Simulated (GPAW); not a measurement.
# 1T-ZnBrI monolayer: work function by functional and basis

Wanted: work functions and dipole of 1T-ZnBrI monolayer, with the cost of each level. Where a layer proves gapped, the work function hangs on where the smearing puts the Fermi level, and the band edges take its place.

Program: GPAW 26.7.0. Level of theory: GPAW, PAW setups; layer in a repeated cell with vacuum, relaxation of atoms and in-plane cell, in the first sound run; inputs show where later runs differ. Results are calculated unless marked as measured.

This is a report of a sequence of runs, with most program output left out.

## 1. The structure

The cell holds 3 atoms: 1 I, 1 Zn and 1 Br. Cell: a = 3.707 Å, b = 3.707 Å, c = 20.459 Å, α = 90.0°, β = 90.0°, γ = 120.0°. Vacuum lies along c.

As a file:

```cif
data_structure
_symmetry_space_group_name_H-M 'P 1'
_symmetry_Int_Tables_number 1
_cell_length_a 3.7073
_cell_length_b 3.7073
_cell_length_c 20.4591
_cell_angle_alpha 90.000
_cell_angle_beta 90.000
_cell_angle_gamma 120.000
_cell_volume 243.52
loop_
_atom_site_label
_atom_site_type_symbol
_atom_site_fract_x
_atom_site_fract_y
_atom_site_fract_z
_atom_site_occupancy
I1 I 0.66667 0.33333 0.43990 1
Zn2 Zn 0.00000 0.00000 0.50934 1
Br3 Br 0.33333 0.66667 0.56010 1
```

## 2. Relaxation

The atoms are relaxed first, since the surface dipole, and with it the work function, follows the positions of the outer layers.

run.py reads:

```python
import json
import numpy as np
from ase import Atoms
from ase.filters import FrechetCellFilter
from ase.optimize import BFGS
from gpaw import GPAW, PW

slab = Atoms(
    ['I', 'Zn', 'Br'],
    positions=[
        [1.85365, 1.07020, 9.00000],
        [0.00000, 0.00000, 10.42071],
        [-0.00000, 2.14041, 11.45912]],
    cell=[[3.7073, 0.0, 0.0], [-1.85365, 3.21061, 0.0], [0.0, 0.0, 20.4591]],
    pbc=[True, True, True])

slab.calc = GPAW(mode=PW(600), xc='PBE', kpts={'size': (9, 9, 1), 'gamma': True},
                 occupations={'name': 'fermi-dirac', 'width': 0.05}, nbands='160%',
                 convergence={'density': 1e-05}, maxiter=200,
                 symmetry={'tolerance': 1e-3}, txt='slab.txt')
result = {}
# The in-plane cell is free; stress needs a cell that repeats along all three vectors
path = []
opt = BFGS(FrechetCellFilter(slab, mask=[1, 1, 0, 0, 0, 1]), maxstep=0.2)
opt.attach(lambda: path.append((slab.get_potential_energy(), slab.positions.tolist(), slab.get_forces().tolist())))
result['relaxed'] = bool(opt.run(fmax=0.02, steps=45))
result['path'] = path
result['cell'] = slab.cell.tolist()
print('in-plane lattice', slab.cell.cellpar().round(4)[[0, 1, 5]])
energy = slab.get_potential_energy()
fermi = slab.calc.get_fermi_level()
v = slab.calc.get_electrostatic_potential().mean((0, 1)) - fermi
n = slab.calc.get_pseudo_density().mean((0, 1))
L = slab.cell[2, 2]
z = np.arange(len(v)) * L / len(v)
low, high = slab.positions[:, 2].min(), slab.positions[:, 2].max()
below, above = np.interp([low - 6.8, high + 6.8], z, v)
slopes = [np.interp(x, z, np.gradient(v, z)) for x in (low - 6.8, high + 6.8)]
eps = np.array([[slab.calc.get_eigenvalues(k, s) for k in range(len(slab.calc.get_ibz_k_points()))]
                for s in range(slab.calc.get_number_of_spins())]) - fermi
top, bottom = eps[eps < 0].max(), eps[eps > 0].min()
dipole = slab.get_dipole_moment()[2]
print(f'energy {energy:.4f} eV, Fermi level {fermi:.4f} eV, dipole {dipole:.5f} e A')
print(f'potential 6.8 A off the faces, from the Fermi level: lower {below:.4f} eV, upper {above:.4f} eV')
print(f'slope of the potential there: lower {slopes[0]:.5f}, upper {slopes[1]:.5f} eV/A')
print(f'nearest levels on the mesh: {top:.4f} and {bottom:.4f} eV')
print('magnetic moment', round(slab.get_magnetic_moment(), 3))
result.update(energy=energy, fermi=fermi, dipole=dipole, below=below, above=above, slopes=slopes, edges=[top, bottom],
              z=z.tolist(), v=v.tolist(), n=n.tolist(), positions=slab.positions.tolist(),
              forces=slab.get_forces(apply_constraint=False).tolist(), moments=slab.get_magnetic_moments().tolist())
json.dump(result, open('result.json', 'w'))
```

On the command line:

```sh
$ OMP_NUM_THREADS=1 OPENBLAS_NUM_THREADS=1 python run.py
```

Wall time 9.6 min (1 thread of Arm Neoverse V1, shared host); peak memory 0.44 GiB.

This step gave:

```
dipole along the normal                    : -0.03739 e·Å
levels nearest the Fermi level on the mesh : -1.207, 1.057 eV from the Fermi level
```

Electrostatic potential energy of an electron (without an applied field's), less the Fermi level, planar mean against z:

z (Å), electrostatic potential energy of an electron (without an applied field's), less the Fermi level, planar mean (eV) and a bar from the least value:
```
      0.0        4.9 ##############################
      0.5        4.9 ##############################
      1.0        4.9 ##############################
      1.5        4.9 ##############################
      2.0        4.9 ##############################
      2.5        4.9 ##############################
      3.0        4.9 ##############################
      3.5        4.8 ##############################
      4.0        4.8 ##############################
      4.5        4.8 ##############################
      5.0        4.8 ##############################
      5.5        4.8 ##############################
      6.0        4.8 ##############################
      6.5        4.7 #############################
      7.0        4.4 #############################
      7.5        3.1 ###########################
      8.0       -2.0 ###################
      8.5      -14.0 
      9.0      -12.6 ##
      9.5       -3.1 #################
     10.0       -4.1 ################
     10.5       -6.0 #############
     11.0       -2.8 ##################
     11.5       -8.1 #########
     12.0       -9.1 ########
     12.5        0.6 #######################
     13.0        4.1 #############################
     13.5        4.9 ##############################
     14.0        5.1 ##############################
     14.5        5.1 ##############################
     15.0        5.1 ##############################
     15.5        5.1 ##############################
     16.0        5.0 ##############################
     16.5        5.0 ##############################
     17.0        5.0 ##############################
     17.5        5.0 ##############################
     18.0        5.0 ##############################
     18.5        5.0 ##############################
     19.0        5.0 ##############################
     19.5        5.0 ##############################
     20.0        4.9 ##############################
```

The pseudo valence density, planar mean by z:

```
z (Å)  pseudo valence density, planar mean (e/Å³)
  5.0                                      4.8e-5
  5.5                                      2.1e-4
  6.0                                      9.4e-4
  6.5                                     0.00414
  7.0                                      0.0182
  7.5                                      0.0753
  8.0                                       0.234
  8.5                                       0.196
  9.0                                       0.257
  9.5                                       0.287
 10.0                                       0.558
 10.5                                       0.965
 11.0                                       0.331
 11.5                                       0.329
 12.0                                       0.291
 12.5                                       0.203
 13.0                                      0.0541
 13.5                                      0.0111
 14.0                                     0.00227
 14.5                                      4.7e-4
 15.0                                      1.0e-4
```

The relaxation lowered the energy of the cell by 1.77 eV (energies extrapolated to zero smearing; the optimiser's log prints free energies). The largest force left on a free atom is 0.0092 eV/Å.

## 3. The slab's potential

With the geometry fixed, the planar mean of the potential gives the vacuum level on each side.

This step: GPAW, PAW setups; slab in vacuum (GPAW 26.7.0).

The cell differs from the one that the last finished run ended in (c 20.459 → 21.095 Å).

Changes to run.py since step 2:

```diff
@@ -3,4 +3,2 @@
 from ase import Atoms
-from ase.filters import FrechetCellFilter
-from ase.optimize import BFGS
 from gpaw import GPAW, PW
@@ -10,21 +8,14 @@
     positions=[
-        [1.85365, 1.07020, 9.00000],
-        [0.00000, 0.00000, 10.42071],
-        [-0.00000, 2.14041, 11.45912]],
-    cell=[[3.7073, 0.0, 0.0], [-1.85365, 3.21061, 0.0], [0.0, 0.0, 20.4591]],
-    pbc=[True, True, True])
+        [1.98229, 1.14447, 9.00000],
+        [-0.00000, -0.00000, 10.65770],
+        [-0.00000, 2.28896, 12.09522]],
+    cell=[[3.96459, -0.0, 0.0], [-1.98229, 3.43343, 0.0], [0.0, 0.0, 21.0952]],
+    pbc=[True, True, False])
 
-slab.calc = GPAW(mode=PW(600), xc='PBE', kpts={'size': (9, 9, 1), 'gamma': True},
+slab.calc = GPAW(mode=PW(400), xc='PBE', kpts={'size': (9, 9, 1), 'gamma': True},
                  occupations={'name': 'fermi-dirac', 'width': 0.05}, nbands='160%',
                  convergence={'density': 1e-05}, maxiter=200,
+                 poissonsolver={'dipolelayer': 'xy'},
                  symmetry={'tolerance': 1e-3}, txt='slab.txt')
 result = {}
-# The in-plane cell is free; stress needs a cell that repeats along all three vectors
-path = []
-opt = BFGS(FrechetCellFilter(slab, mask=[1, 1, 0, 0, 0, 1]), maxstep=0.2)
-opt.attach(lambda: path.append((slab.get_potential_energy(), slab.positions.tolist(), slab.get_forces().tolist())))
-result['relaxed'] = bool(opt.run(fmax=0.02, steps=45))
-result['path'] = path
-result['cell'] = slab.cell.tolist()
-print('in-plane lattice', slab.cell.cellpar().round(4)[[0, 1, 5]])
 energy = slab.get_potential_energy()
```

Run time: 22 s. Hardware: 1 thread; peak memory 0.22 GiB.

This step gave:

```yaml
dipole_along_the_normal: -0.02829 e·Å
levels_nearest_the_fermi_level_on_the_mesh: -1.205, 1.059 eV from the Fermi level
upper_work_function: 5.134 eV
lower_work_function: 4.755 eV
upper_ionisation_energy: 6.338 eV
```

Electrostatic potential energy of an electron (without an applied field's), less the Fermi level, planar mean against z:

z (Å), electrostatic potential energy of an electron (without an applied field's), less the Fermi level, planar mean (eV) and a bar from the least value:
```
      0.0        4.9 ##############################
      0.5        4.8 #############################
      1.0        4.8 #############################
      1.5        4.8 #############################
      2.0        4.8 #############################
      2.5        4.8 #############################
      3.0        4.8 #############################
      3.5        4.8 #############################
      4.0        4.8 #############################
      4.5        4.8 #############################
      5.0        4.8 #############################
      5.5        4.8 #############################
      6.0        4.7 #############################
      6.5        4.7 #############################
      7.0        4.6 #############################
      7.5        4.1 #############################
      8.0        1.7 #########################
      8.5       -6.5 ##############
      9.0      -16.4 
      9.5       -7.6 ############
     10.0       -2.4 ####################
     10.5       -5.8 ###############
     11.0       -4.4 #################
     11.5       -3.8 ##################
     12.0      -10.9 ########
     12.5       -4.7 ################
     13.0        2.7 ###########################
     13.5        4.6 #############################
     14.0        5.0 ##############################
     14.5        5.1 ##############################
     15.0        5.1 ##############################
     15.5        5.1 ##############################
     16.0        5.1 ##############################
     16.5        5.1 ##############################
     17.0        5.1 ##############################
     17.5        5.1 ##############################
     18.0        5.1 ##############################
     18.5        5.1 ##############################
     19.0        5.1 ##############################
     19.5        5.1 ##############################
     20.0        5.1 ##############################
     20.5        5.1 ##############################
```

Table of pseudo valence density, planar mean by z:

```
z (Å)  pseudo valence density, planar mean (e/Å³)
    5                                      2.0e-5
    6                                      4.0e-4
    7                                     0.00803
    8                                       0.130
    9                                       0.150
   10                                       0.298
   11                                       0.610
   12                                       0.297
   13                                       0.127
   14                                     0.00562
   15                                      2.6e-4
   16                                      1.2e-5
```

The layer is gapped, so the Fermi level lies somewhere inside the gap, set by smearing and numerics, and these work functions are no property of the material; the band edges below the vacuum level are. The potential is flat to 4.5e-5 eV/Å where it is read, so the vacuum is wide enough.

## 4. Self-consistent run: xc = "vdW-DF2"

The same geometry under vdW-DF2, to see how far the functional moves the levels against the vacuum (the van der Waals functionals take revPBE setups).

Changes to run.py since step 3:

```diff
@@ -14,3 +14,3 @@
 
-slab.calc = GPAW(mode=PW(400), xc='PBE', kpts={'size': (9, 9, 1), 'gamma': True},
+slab.calc = GPAW(mode=PW(400), xc='vdW-DF2', kpts={'size': (9, 9, 1), 'gamma': True},
                  occupations={'name': 'fermi-dirac', 'width': 0.05}, nbands='160%',
```

The job ended after 33 s (1 thread; peak memory 0.42 GiB).

Numbers from this step:

```
dipole along the normal                    : -0.02947 e·Å
levels nearest the Fermi level on the mesh : -1.047, 1.054 eV from the Fermi level
upper work function                        : 5.619 eV
lower work function                        : 5.224 eV
upper ionisation energy                    : 6.666 eV
```

Table of electrostatic potential energy of an electron (without an applied field's), less the Fermi level, planar mean by z:

```
z (Å)  electrostatic potential energy of an electron (without an applied field's), less the Fermi level, planar mean (eV)
    0                                                                                                                5.42
    1                                                                                                                5.22
    2                                                                                                                5.22
    3                                                                                                                5.22
    4                                                                                                                5.22
    5                                                                                                                5.22
    6                                                                                                                5.21
    7                                                                                                                5.03
    8                                                                                                                2.00
    9                                                                                                               -16.3
   10                                                                                                               -2.41
   11                                                                                                               -4.39
   12                                                                                                               -10.7
   13                                                                                                                3.05
   14                                                                                                                5.49
   15                                                                                                                5.61
   16                                                                                                                5.62
   17                                                                                                                5.62
   18                                                                                                                5.62
   19                                                                                                                5.62
   20                                                                                                                5.62
```

Pseudo valence density, planar mean against z:

```
z (Å)  pseudo valence density, planar mean (e/Å³)
 0.00                                           0
 0.65                                           0
 1.08                                           0
 1.72                                           0
 2.15                                           0
 2.80                                           0
 3.44                                      1.8e-6
 3.87                                      3.0e-6
 4.52                                      7.0e-6
 5.17                                      4.6e-5
 5.60                                      1.6e-4
 6.24                                      9.9e-4
 6.67                                     0.00337
 7.32                                      0.0208
 7.96                                       0.118
 8.40                                       0.266
 9.04                                       0.142
 9.69                                       0.306
10.12                                       0.327
10.76                                        1.04
11.19                                       0.357
11.84                                       0.325
12.48                                       0.293
12.92                                       0.154
13.56                                      0.0237
14.21                                     0.00334
14.64                                      9.0e-4
15.28                                      1.2e-4
15.71                                      3.3e-5
16.36                                      6.7e-6
17.01                                           0
17.44                                           0
18.08                                      1.1e-6
18.73                                           0
19.16                                           0
19.80                                           0
20.23                                           0
20.88                                           0
```

Force by atom:

```
atom  x (eV/Å)  y (eV/Å)  z (eV/Å)   size
  I1     0.000     0.000    -0.687  0.687
 Zn2     0.000     0.000     0.079  0.079
 Br3     0.000     0.000     0.608  0.608
```

The highest filled level lies 1.05 eV under the Fermi level, so the ionisation energy from the upper face is 5.619 + 1.05 = 6.666 eV, against 6.338 eV in the base run.

## 5. OptPBE vdW: xc = "optPBE-vdW"

The same geometry under optPBE-vdW, to see how far the functional moves the levels against the vacuum (the van der Waals functionals take revPBE setups).

Changes to run.py since step 4:

```diff
@@ -14,3 +14,3 @@
 
-slab.calc = GPAW(mode=PW(400), xc='vdW-DF2', kpts={'size': (9, 9, 1), 'gamma': True},
+slab.calc = GPAW(mode=PW(400), xc='optPBE-vdW', kpts={'size': (9, 9, 1), 'gamma': True},
                  occupations={'name': 'fermi-dirac', 'width': 0.05}, nbands='160%',
```

Run time: 33 s. Hardware: 1 thread; peak memory 0.42 GiB.

Numbers from this step:

- dipole along the normal: -0.02832 e·Å
- levels nearest the Fermi level on the mesh: -1.229, 1.060 eV from the Fermi level
- upper work function: 5.329 eV
- lower work function: 4.950 eV
- upper ionisation energy: 6.558 eV

The highest filled level lies 1.23 eV under the Fermi level, so the ionisation energy from the upper face is 5.329 + 1.23 = 6.558 eV, against 6.338 eV in the base run.

## 6. Self-consistent run: xc = "LDA"

The same geometry under LDA, to see how far the functional moves the levels against the vacuum.

Changes to run.py since step 5:

```diff
@@ -14,3 +14,3 @@
 
-slab.calc = GPAW(mode=PW(400), xc='optPBE-vdW', kpts={'size': (9, 9, 1), 'gamma': True},
+slab.calc = GPAW(mode=PW(400), xc='LDA', kpts={'size': (9, 9, 1), 'gamma': True},
                  occupations={'name': 'fermi-dirac', 'width': 0.05}, nbands='160%',
```

Wall time 21 s (1 thread); peak memory 0.21 GiB.

Numbers from this step:

```
dipole along the normal                    : -0.02820 e·Å
levels nearest the Fermi level on the mesh : -1.072, 1.032 eV from the Fermi level
upper work function                        : 5.484 eV
lower work function                        : 5.106 eV
upper ionisation energy                    : 6.556 eV
```

The highest filled level lies 1.07 eV under the Fermi level, so the ionisation energy from the upper face is 5.484 + 1.07 = 6.556 eV, against 6.338 eV in the base run.

(Continued in part 2 of 2.)

[Logs are printed without paths, hosts, clocks, repeated set-up lines and the standing remarks that a program may print on its own settings, such as how far it seeks lower states.]

[Hosts, paths, dates, database ids (printed as entryN), source tags and the programs' standing remarks are cut or masked in the printed files.]
